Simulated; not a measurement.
## LiCuPO4: paramagnetic NMR shifts

Aim: the shifts that the unpaired electrons of Cu give to the NMR lines of 7Li, 31P and 17O in LiCuPO4 at 298 K.

Main program and level: unnamed code; DFT, PBEsol+U, plane-wave PAW, default files (PAW set soft_2), collinear spin, scalar-relativistic.

### 1. Starting point

It takes space group P2_1/c (No. 14, monoclinic). The conventional cell has a = 4.875 Å, b = 9.254 Å, c = 7.609 Å, α = 90.00°, β = 122.62°, γ = 90.00°. Cu has 4 O at 1.95 to 1.99 Å nearest. Cu has 4 O at 1.96 to 1.98 Å nearest. Nearest to P lie 4 O at 1.55 to 1.57 Å. O has 1 P at 1.55 Å and 1 Cu at 1.95 Å and 1 Li at 2.04 Å nearest. Nearest to O lie 1 P at 1.56 Å and 1 Cu at 1.96 Å and 2 Li at 2.15 to 2.46 Å. Nearest to O lie 1 P at 1.55 Å and 1 Cu at 1.99 Å and 1 Li at 2.05 Å. Farther neighbours and most contacts between anions are not listed.

The cell is a computed entry of the Materials Project; it need not be the form that is stable at ambient conditions. The atoms were relaxed beforehand at this level of theory at fixed cell, with all moments parallel.

### 2. The ferromagnetic state

The hyperfine field is read from the state with all Cu moments parallel, which stands for the saturated paramagnet. A Hubbard U holds the open shell closer to the ion than the plain functional does, which changes how much spin reaches the ligands.

The input, input.yaml:

```yaml
crystal:
  lattice:
    - [4.874579, 0.0, 0.0]
    - [0.0, 9.253731, 0.0]
    - [-4.10224, 0.0, 6.40851]
  atoms:
    - { symbol: Cu, position: [0.5, 0.5, 0.0], spin: 1.0 }
    - { symbol: Cu, position: [0.0, 0.0, 0.0], spin: 1.0 }
    - { symbol: Cu, position: [0.0, 0.5, 0.5], spin: 1.0 }
    - { symbol: Cu, position: [0.5, 0.0, 0.5], spin: 1.0 }
    - { symbol: P, position: [0.8572886905, 0.8260378418, 0.3215878014] }
    - { symbol: P, position: [0.1427113095, 0.3260378418, 0.1784121986] }
    - { symbol: P, position: [0.8572886905, 0.6739621582, 0.8215878014] }
    - { symbol: P, position: [0.1427113095, 0.1739621582, 0.6784121986] }
    - { symbol: O, position: [0.1798561223, 0.8816202609, 0.5129355667] }
    - { symbol: O, position: [0.2262328987, 0.4044861927, 0.3828727172] }
    - { symbol: O, position: [0.5572247599, 0.8467832376, 0.3396447214] }
    - { symbol: O, position: [0.9064462701, 0.6601649145, 0.3033822604] }
    - { symbol: O, position: [0.0935537299, 0.1601649145, 0.1966177396] }
    - { symbol: O, position: [0.4427752401, 0.3467832376, 0.1603552786] }
    - { symbol: O, position: [0.7737671013, 0.9044861927, 0.1171272828] }
    - { symbol: O, position: [0.1798561223, 0.6183797391, 0.0129355667] }
    - { symbol: O, position: [0.8201438777, 0.3816202609, 0.9870644333] }
    - { symbol: O, position: [0.2262328987, 0.0955138073, 0.8828727172] }
    - { symbol: O, position: [0.5572247599, 0.6532167624, 0.8396447214] }
    - { symbol: O, position: [0.9064462701, 0.8398350855, 0.8033822604] }
    - { symbol: O, position: [0.0935537299, 0.3398350855, 0.6966177396] }
    - { symbol: O, position: [0.4427752401, 0.1532167624, 0.6603552786] }
    - { symbol: O, position: [0.7737671013, 0.5955138073, 0.6171272828] }
    - { symbol: O, position: [0.8201438777, 0.1183797391, 0.4870644333] }
    - { symbol: Li, position: [0.3470070816, 0.6505984899, 0.3207395017] }
    - { symbol: Li, position: [0.6529929184, 0.1505984899, 0.1792604983] }
    - { symbol: Li, position: [0.3470070816, 0.8494015101, 0.8207395017] }
    - { symbol: Li, position: [0.6529929184, 0.3494015101, 0.6792604983] }
magnetization:
  spin_polarized: true
kpoints:
  mp_grid: { grid: [5, 3, 3] }
scf:
  lower_state_search: "off"
  occupations: { method: fermi_dirac, width: 0.02 }
hamiltonian:
  xc: pbesol
  hubbard: [{ species: Cu, l: d, u_eff: 6 }]
output:
  efg:
    contact_densities: true
    quadrupole_moments_barn: { Cu: -0.22, O: -0.02558, Li: -0.0401 }
  forces: false
  write_density: true
  write_potential: true
  elf: true
  volumetric_format: npy
```

Launch:

```console
$ dft run input.yaml --threads 8 --pin off --max-ram 16384MiB --backend cpu --events-out ev --progress --plain --runs-dir out
```

Numbers of over 12 decimals in the logs are rounded to 6 here.

The program printed:

```text
[a pick of lines, long numbers rounded; other set-up, energy and force rows are left out]
Functional definition: PBEsol
Crystal: 28 atoms, lattice volume = 289.075 Å³
Basis set: ecut = 420 eV, 5633 PW (Γ)
Symmetry: 4 space group operations
Magnetic group: BNS 14.75 (UNI 82), of the structure as read, at distance tolerance 6.6e-5 Å
k-points: 16 of 45
Functional: x = pbesol(κ = 0.804, μ = 0.123457), c = pbesol(β = 0.046)
SCF iter   1: F=—  HF=-39120.546312 eV  |F-HF|=—  |Δ(HF+E_count)|=         —  Δρ=1.31e-1 (↑3.77e-2 ↓1.31e-1)  dr2=6.49e1  dr2_m=8.15e0  M=0.803 μB ∫|m|=0.863 μB  β_m=0.30  ethr=3.10e-3  ⟨swp⟩=6.5  Hψ=18085  notcnv=0  defer=226
preconditioner: auto → Kerker (q_TF=auto, 2.574 Å⁻¹)  [metal: Δε(μ)=0.003 eV  Ē_g=16.238 eV  σ=0.020 eV  W_gap=0.04  n_scr=80 (ndim 8)  ℏωp=28.0 eV  f_vac=0.000  D(μ)=26.33/eV (n_scr^D=322)]
SCF iter   2: F=—  HF=-39108.841676 eV  |F-HF|=—  |Δ(HF+E_count)|=    1.17e1  Δρ=5.53e-2 (↑3.01e-2 ↓5.53e-2)  dr2=1.68e1  dr2_m=2.32e0  M=2.259 μB ∫|m|=2.340 μB  β_m=0.30  ethr=3.10e-3  ⟨swp⟩=3.0  Hψ=8443  notcnv=0  defer=768
SCF iter   3: F=—  HF=-39105.813416 eV  |F-HF|=—  |Δ(HF+E_count)|=    3.03e0  Δρ=2.41e-2 (↑2.22e-2 ↓2.41e-2)  dr2=4.42e0  dr2_m=5.08e-1  M=3.361 μB ∫|m|=3.463 μB  β_m=0.30  ethr=3.10e-3  ⟨swp⟩=2.2  Hψ=6535  notcnv=0  defer=766
SCF iter   4: F=—  HF=-39105.699424 eV  |F-HF|=—  |Δ(HF+E_count)|=   1.14e-1  Δρ=1.80e-2 (↑1.15e-2 ↓1.80e-2)  dr2=1.04e0  dr2_m=2.67e-1  M=3.934 μB ∫|m|=4.064 μB  β_m=0.30  ethr=2.17e-3  ⟨swp⟩=2.6  Hψ=6467  notcnv=0  defer=766
SCF iter   5: F=—  HF=-39106.630616 eV  |F-HF|=—  |Δ(HF+E_count)|=   9.31e-1  Δρ=1.99e-2 (↑7.59e-3 ↓1.99e-2)  dr2=8.27e-1  dr2_m=2.84e-1  M=4.000 μB ∫|m|=4.178 μB  β_m=1.00  ethr=5.10e-4  ⟨swp⟩=3.0  Hψ=6302  notcnv=0  defer=766
SCF iter   6: F=—  HF=-39107.076679 eV  |F-HF|=—  |Δ(HF+E_count)|=   4.46e-1  Δρ=7.32e-3 (↑3.43e-3 ↓7.32e-3)  dr2=3.11e-1  dr2_m=1.45e-2  M=4.000 μB ∫|m|=4.266 μB  β_m=1.00  ethr=4.05e-4  ⟨swp⟩=2.4  Hψ=5910  notcnv=0  defer=762
SCF iter   7: F=—  HF=-39107.293655 eV  |F-HF|=—  |Δ(HF+E_count)|=   2.17e-1  Δρ=3.38e-3 (↑1.93e-3 ↓3.38e-3)  dr2=1.03e-1  dr2_m=4.33e-3  M=4.000 μB ∫|m|=4.283 μB  β_m=0.30  ethr=1.53e-4  ⟨swp⟩=3.7  Hψ=5698  notcnv=0  defer=769
SCF iter   8: F=—  HF=-39107.532062 eV  |F-HF|=—  |Δ(HF+E_count)|=   2.38e-1  Δρ=5.91e-3 (↑1.62e-3 ↓5.91e-3)  dr2=1.68e-1  dr2_m=2.21e-2  M=4.000 μB ∫|m|=4.291 μB  β_m=0.65  ethr=5.06e-5  ⟨swp⟩=2.5  Hψ=4151  notcnv=0  defer=772
SCF iter   9: F=—  HF=-39107.809499 eV  |F-HF|=—  |Δ(HF+E_count)|=   2.77e-1  Δρ=5.99e-3 (↑2.30e-3 ↓5.99e-3)  dr2=1.35e-1  dr2_m=3.50e-2  M=4.000 μB ∫|m|=4.296 μB  β_m=0.82  ethr=5.06e-5  ⟨swp⟩=3.0  Hψ=6694  notcnv=0  defer=776
SCF iter  10: F=—  HF=-39107.922527 eV  |F-HF|=—  |Δ(HF+E_count)|=   1.13e-1  Δρ=5.75e-3 (↑2.30e-3 ↓5.75e-3)  dr2=1.67e-1  dr2_m=9.01e-3  M=4.000 μB ∫|m|=4.287 μB  β_m=0.71  ethr=5.06e-5  ⟨swp⟩=3.1  Hψ=7982  notcnv=0  defer=823
[...]
SCF iter  12: F=—  HF=-39107.880886 eV  |F-HF|=—  |Δ(HF+E_count)|=   5.22e-4  Δρ=1.22e-3 (↑5.86e-4 ↓1.22e-3)  dr2=5.85e-3  dr2_m=4.27e-4  M=4.000 μB ∫|m|=4.269 μB  β_m=0.79  ethr=5.44e-6  ⟨swp⟩=2.2  Hψ=7118  notcnv=0  defer=827
SCF iter  13: F=—  HF=-39107.880191 eV  |F-HF|=—  |Δ(HF+E_count)|=   6.95e-4  Δρ=5.80e-4 (↑3.24e-4 ↓5.80e-4)  dr2=2.22e-3  dr2_m=7.70e-5  M=4.000 μB ∫|m|=4.271 μB  β_m=0.72  ethr=2.87e-6  ⟨swp⟩=2.2  Hψ=7356  notcnv=0  defer=827
SCF iter  14: F=—  HF=-39107.879666 eV  |F-HF|=—  |Δ(HF+E_count)|=   5.25e-4  Δρ=2.58e-4 (↑1.92e-4 ↓2.58e-4)  dr2=6.53e-4  dr2_m=9.52e-6  M=4.000 μB ∫|m|=4.271 μB  β_m=0.73  ethr=1.09e-6  ⟨swp⟩=2.2  Hψ=5344  notcnv=0  defer=827
SCF iter  15: F=—  HF=-39107.879522 eV  |F-HF|=—  |Δ(HF+E_count)|=   1.44e-4  Δρ=1.29e-4 (↑6.63e-5 ↓1.29e-4)  dr2=1.37e-4  dr2_m=4.80e-6  M=4.000 μB ∫|m|=4.272 μB  β_m=0.86  ethr=3.20e-7  ⟨swp⟩=2.1  Hψ=5312  notcnv=0  defer=827
SCF iter  16: F=—  HF=-39107.879501 eV  |F-HF|=—  |Δ(HF+E_count)|=   2.04e-5  Δρ=5.04e-5 (↑3.75e-5 ↓5.04e-5)  dr2=2.14e-5  dr2_m=4.33e-7  M=4.000 μB ∫|m|=4.272 μB  β_m=0.93  ethr=6.72e-8  ⟨swp⟩=2.0  Hψ=5459  notcnv=0  defer=827
SCF iter  17: F=—  HF=-39107.879693 eV  |F-HF|=—  |Δ(HF+E_count)|=   1.92e-4  Δρ=3.05e-5 (↑1.80e-5 ↓3.05e-5)  dr2=4.84e-6  dr2_m=2.58e-7  M=4.000 μB ∫|m|=4.272 μB  β_m=0.93  ethr=1.05e-8  ⟨swp⟩=2.1  Hψ=5772  notcnv=0  defer=827
SCF iter  18: F=—  HF=-39107.879693 eV  |F-HF|=—  |Δ(HF+E_count)|=   4.82e-7  Δρ=1.59e-5 (↑9.88e-6 ↓1.59e-5)  dr2=1.62e-6  dr2_m=5.33e-8  M=4.000 μB ∫|m|=4.272 μB  β_m=0.90  ethr=2.37e-9  ⟨swp⟩=2.0  Hψ=5967  notcnv=0  defer=827
SCF iter  19: F=—  HF=-39107.879692 eV  |F-HF|=—  |Δ(HF+E_count)|=   2.31e-7  Δρ=1.08e-5 (↑3.43e-6 ↓1.08e-5)  dr2=4.23e-7  dr2_m=4.43e-8  M=4.000 μB ∫|m|=4.272 μB  β_m=0.81  ethr=7.92e-10  ⟨swp⟩=2.0  Hψ=5719  notcnv=0  defer=827
SCF iter  20: F=—  HF=-39107.879692 eV  |F-HF|=—  |Δ(HF+E_count)|=   6.82e-8  Δρ=5.84e-6 (↑3.16e-6 ↓5.84e-6)  dr2=1.45e-7  dr2_m=1.12e-8  M=4.000 μB ∫|m|=4.272 μB  β_m=0.83  ethr=2.08e-10  ⟨swp⟩=2.0  Hψ=6673  notcnv=0  defer=827
SCF iter  21: F=-39107.879692 eV  HF=-39107.879692 eV  |F-HF|=1.75e-8  |Δ(HF+E_count)|=   2.64e-9  Δρ=1.79e-6 (↑1.06e-6 ↓1.79e-6)  dr2=3.15e-8  dr2_m=7.42e-10  M=4.000 μB ∫|m|=4.272 μB  ethr=4.90e-11  ⟨swp⟩=13.7  Hψ=20778  notcnv=0
[...]
electrostatic potential = -620.981126 V   contact ρ = 2142.370718 e/Å³   contact ρ_s (e/Å³): all electrons +0.533003, valence +0.654352
  atom  11  O  V_zz =    +9.385901   η = 0.4464   by run symmetry: allowed   C_q = -5.8054 MHz
            electrostatic potential = -621.177106 V   contact ρ = 2142.801955 e/Å³   contact ρ_s (e/Å³): all electrons +0.504154, valence +0.629489
  atom  12  O  V_zz =    +9.660092   η = 0.3150   by run symmetry: allowed   C_q = -5.9750 MHz
            electrostatic potential = -620.977949 V   contact ρ = 2142.876447 e/Å³   contact ρ_s (e/Å³): all electrons +0.453198, valence +0.577889
  atom  13  O  V_zz =    +9.660092   η = 0.3150   by run symmetry: allowed   C_q = -5.9750 MHz
            electrostatic potential = -620.977949 V   contact ρ = 2142.876447 e/Å³   contact ρ_s (e/Å³): all electrons +0.453198, valence +0.577889
  atom  14  O  V_zz =    +9.385901   η = 0.4464   by run symmetry: allowed   C_q = -5.8054 MHz
            electrostatic potential = -621.177106 V   contact ρ = 2142.801955 e/Å³   contact ρ_s (e/Å³): all electrons +0.504154, valence +0.629489
  atom  15  O  V_zz =   +10.245718   η = 0.3430   by run symmetry: allowed   C_q = -6.3372 MHz
            electrostatic potential = -620.981126 V   contact ρ = 2142.370718 e/Å³   contact ρ_s (e/Å³): all electrons +0.533003, valence +0.654352
  atom  16  O  V_zz =    +9.650255   η = 0.7819   by run symmetry: allowed   C_q = -5.9689 MHz
            electrostatic potential = -621.271807 V   contact ρ = 2142.443964 e/Å³   contact ρ_s (e/Å³): all electrons +0.461952, valence +0.550245
  atom  17  O  V_zz =    +9.650255   η = 0.7819   by run symmetry: allowed   C_q = -5.9689 MHz
            electrostatic potential = -621.271807 V   contact ρ = 2142.443964 e/Å³   contact ρ_s (e/Å³): all electrons +0.461952, valence +0.550245
  atom  18  O  V_zz =   +10.245718   η = 0.3430   by run symmetry: allowed   C_q = -6.3372 MHz
            electrostatic potential = -620.981126 V   contact ρ = 2142.370718 e/Å³   contact ρ_s (e/Å³): all electrons +0.533003, valence +0.654352
  atom  19  O  V_zz =    +9.385901   η = 0.4464   by run symmetry: allowed   C_q = -5.8054 MHz
            electrostatic potential = -621.177106 V   contact ρ = 2142.801955 e/Å³   contact ρ_s (e/Å³): all electrons +0.504154, valence +0.629489
  atom  20  O  V_zz =    +9.660092   η = 0.3150   by run symmetry: allowed   C_q = -5.9750 MHz
            electrostatic potential = -620.977949 V   contact ρ = 2142.876447 e/Å³   contact ρ_s (e/Å³): all electrons +0.453198, valence +0.577889
  atom  21  O  V_zz =    +9.660092   η = 0.3150   by run symmetry: allowed   C_q = -5.9750 MHz
            electrostatic potential = -620.977949 V   contact ρ = 2142.876447 e/Å³   contact ρ_s (e/Å³): all electrons +0.453198, valence +0.577889
  atom  22  O  V_zz =    +9.385901   η = 0.4464   by run symmetry: allowed   C_q = -5.8054 MHz
            electrostatic potential = -621.177106 V   contact ρ = 2142.801955 e/Å³   contact ρ_s (e/Å³): all electrons +0.504154, valence +0.629489
  atom  23  O  V_zz =   +10.245718   η = 0.3430   by run symmetry: allowed   C_q = -6.3372 MHz
            electrostatic potential = -620.981126 V   contact ρ = 2142.370718 e/Å³   contact ρ_s (e/Å³): all electrons +0.533003, valence +0.654352
  atom  24  O  V_zz =    +9.650255   η = 0.7819   by run symmetry: allowed   C_q = -5.9689 MHz
            electrostatic potential = -621.271807 V   contact ρ = 2142.443964 e/Å³   contact ρ_s (e/Å³): all electrons +0.461952, valence +0.550245
  atom  25  Li V_zz =    +0.162492   η = 0.3488   by run symmetry: allowed   C_q = -0.1576 MHz
            electrostatic potential = -169.350931 V   contact ρ = 92.896056 e/Å³   contact ρ_s (e/Å³): all electrons -0.000109, valence -0.000075
  atom  26  Li V_zz =    +0.162492   η = 0.3488   by run symmetry: allowed   C_q = -0.1576 MHz
            electrostatic potential = -169.350931 V   contact ρ = 92.896056 e/Å³   contact ρ_s (e/Å³): all electrons -0.000109, valence -0.000075
  atom  27  Li V_zz =    +0.162492   η = 0.3488   by run symmetry: allowed   C_q = -0.1576 MHz
            electrostatic potential = -169.350931 V   contact ρ = 92.896056 e/Å³   contact ρ_s (e/Å³): all electrons -0.000109, valence -0.000075
  atom  28  Li V_zz =    +0.162492   η = 0.3488   by run symmetry: allowed   C_q = -0.1576 MHz
            electrostatic potential = -169.350931 V   contact ρ = 92.896056 e/Å³   contact ρ_s (e/Å³): all electrons -0.000109, valence -0.000075
--- Band table (eV; the first three rows and the last of 32) ---
  k-point 0 ↑: bands = ["-106.0658", "-106.0658", "-105.8315", "-105.8315", "-63.9825", "-63.9825", "-63.9553", "-63.9553", "-63.8307", "-63.8307", "-63.7401", "-63.7401", "-62.7677", "-62.7677", "-62.4170", "-62.4170", "-36.6064", "-36.6062", "-36.6052", "-36.6050", "-14.7266", "-14.4481", "-14.4213", "-14.2577", "-12.3529", "-12.1477", "-12.1255", "-12.0500", "-12.0181", "-11.9789", "-11.9707", "-11.9338", "-11.859 [...]
  k-point 1 ↑: bands = ["-106.0657", "-106.0657", "-105.8314", "-105.8314", "-63.9825", "-63.9825", "-63.9553", "-63.9553", "-63.8307", "-63.8307", "-63.7401", "-63.7401", "-62.7677", "-62.7677", "-62.4171", "-62.4171", "-36.6062", "-36.6061", "-36.6053", "-36.6052", "-14.6428", "-14.4782", "-14.4221", "-14.3416", "-12.3186", "-12.2234", "-12.0840", "-12.0340", "-12.0170", "-11.9895", "-11.9316", "-11.9039", "-11.871 [...]
  k-point 2 ↑: bands = ["-106.0658", "-106.0658", "-105.8315", "-105.8315", "-63.9825", "-63.9825", "-63.9553", "-63.9553", "-63.8307", "-63.8307", "-63.7401", "-63.7401", "-62.7677", "-62.7677", "-62.4170", "-62.4170", "-36.6063", "-36.6061", "-36.6053", "-36.6052", "-14.6787", "-14.5611", "-14.3410", "-14.2806", "-12.2804", "-12.1725", "-12.1178", "-12.0426", "-12.0425", "-12.0035", "-11.9699", "-11.9562", "-11.829 [...]
  k-point 15 ↓: bands = ["-105.1904", "-105.1903", "-104.9024", "-104.9024", "-62.8748", "-62.8748", "-62.8585", "-62.8585", "-62.6366", "-62.6366", "-62.5960", "-62.5960", "-62.4293", "-62.4293", "-62.0589", "-62.0589", "-36.6058", "-36.6058", "-36.6058", "-36.6057", "-14.4153", "-14.3426", "-14.2275", "-14.1892", "-12.1224", "-12.0915", "-12.0438", "-11.9773", "-11.9583", "-11.9206", "-11.8636", "-11.8234", "-11.78 [...]
Occupation matrices written to <dir>
[key lines of the parts left out:]
SCF converged after 21 iterations
Magnetization: 4.0000 μB (104.0000 up, 100.0000 down)
Free energy (F): -39107.879692 eV
Fermi energy:    6.576413 eV
```

It took 32 s on 8 threads of Arm Neoverse V1, shared host; peak memory 2.5 GiB.

The cell holds 4.00 μB on 4 Cu, so S = 0.50. The contact field is B = (2μ₀/3) μB ρ_s, 7.769 T for 1 e/Å³, and A_iso = γB/(2πS) sums over all ions. The valence part leaves out the polarisation of the shells that the files keep in the core (H has none; for Li and Na most or all inner electrons count as valence):

```tsv
site	atom	atoms in cell	links to Cu	field (T)	valence part (T)	A_iso (MHz)
Li	25	4	4 Cu through links of 86° (1), 95° (2) and 108 to 116° (2)	-8.5e-4	-5.8e-4	-0.0280
P	5	4	4 Cu through links of 125 to 131° (3) and 139° (1)	1.03	1.02	35.6
O(1)	9	4	bonded to 1 Cu at 1.95 Å	3.59	4.28	-41.4
O(2)	10	4	bonded to 1 Cu at 1.96 Å	4.14	5.08	-47.8
O(3)	11	4	bonded to 1 Cu at 1.99 Å	3.92	4.89	-45.2
O(4)	12	4	bonded to 2 Cu at 1.98 to 2.55 Å	3.52	4.49	-40.7
```

Spin density in the ac plane at fractional y = 0.153, with atoms of P and O and Li within 0.2 Å of it.

Ten even steps from '0' (0.00 e/Å³) to '9' (0.19 e/Å³), each cell a mean:
```
00000000000000
00010000000000
00111000000000
00011000000000
00000000000000
00000022000000
00000152000000
00000472000000
00001320000000
00000000000001
00000000001131
00000000000110
00000000000000
00000000000000
00000000000000
02100000000000
16410000000000
69300000000000
32000000000001
00000000000000
00000000000000
```
Columns run along a (4.9 Å), rows up along c (7.6 Å). Atoms in or near the plane, at fractional coordinates: P at (0.14, 0.68), O at (0.09, 0.20), O at (0.44, 0.66), Li at (0.65, 0.18).

[end of part 1 of 2]

[Logs are printed without paths, hosts, clocks, repeated set-up lines and the standing remarks that a program may print on its own settings, such as how far it seeks lower states.]

[Hosts, paths, dates, database ids (printed as entryN), source tags and the programs' standing remarks are cut or masked in the printed files.]
